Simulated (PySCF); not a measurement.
Gas-phase reaction: 6 CH2Cl2 + C4H8 (isobutene) ⇌ 4 CH3CCl3 + 2 CH4

Energies from PySCF, thermal terms from the rigid-rotor harmonic-oscillator model, ideal gas at 1 bar. † marks an energy on the PBE0/def2-TZVP geometry and frequencies. MP2 freezes the core. All species are closed-shell singlets. MP2 isn't extrapolated to the basis-set limit.

MP2/def2-SVP† gives ΔH°(298 K) = -237 kJ.

Task: What do ωB97M-V/def2-TZVP†, r2SCAN/def2-TZVP†, LDA/def2-TZVP† give?

Result: ωB97M-V/def2-TZVP†: -144 kJ; r2SCAN/def2-TZVP†: -147 kJ; LDA/def2-TZVP†: -209 kJ. For scale, ΔH°(298 K) is -237 kJ at this level, -144 kJ at ωB97M-V/def2-TZVP†, and runs from -275 to -17 kJ over the 19 levels computed.
